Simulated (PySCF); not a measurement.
Gas-phase reaction: Mg + Cl → MgCl

Method: PySCF energies plus ideal-gas RRHO corrections (1 bar). Table values come from the NASA 1993 polynomials. After a fit of one offset per element over all species, the range-separated, M06-2X, PBE0/def2-QZVP and CCSD(T)/def2-TZVPP enthalpies, where run, lie to one side of the table for MgCl (-24 kJ/mol): a fault of the table's entry, another state or a shared error of the levels is possible; this was not checked at source. † marks an energy on the PBE0/def2-TZVP geometry and frequencies; other levels use their own. CCSD(T) freezes the core. 6-31G* has spherical d functions here. Open shells (unrestricted): Cl (multiplicity 2), MgCl (multiplicity 2); the rest are closed-shell singlets. Spin-orbit splitting is ignored; it lowers the true energy and changes the entropy of Cl. B3LYP is the form with VWN-RPA correlation. For Mg the outer core is correlated in a valence basis, which is rough. CCSD(T) isn't extrapolated to the basis-set limit. The table's entry may be an old estimate for MgCl (not checked at source).

```tsv
level	ΔH°(298 K), kJ
table	-311.9
B3LYP/def2-TZVP†	…
CCSD(T)/def2-SVP†	…
CCSD(T)/def2-TZVPP†	-300.8
HF/6-31G*	…
HF/def2-TZVP†	-276.7
PBE/def2-SVP	-329.5
PBE/def2-TZVP†	-323.6
PBE0/def2-QZVP†	-327.3
PBE0/def2-TZVP	…
r2SCAN/def2-TZVP†	-348.4
ωB97X-V/def2-TZVP†	-323.5
```

**Question.** Some entries are withheld; supply them.

**Answer.** 
- B3LYP/def2-TZVP†, ΔH°(298 K), kJ: -304.2
- CCSD(T)/def2-SVP†, ΔH°(298 K), kJ: -286.9
- HF/6-31G*, ΔH°(298 K), kJ: -272.3
- PBE0/def2-TZVP, ΔH°(298 K), kJ: -323.8
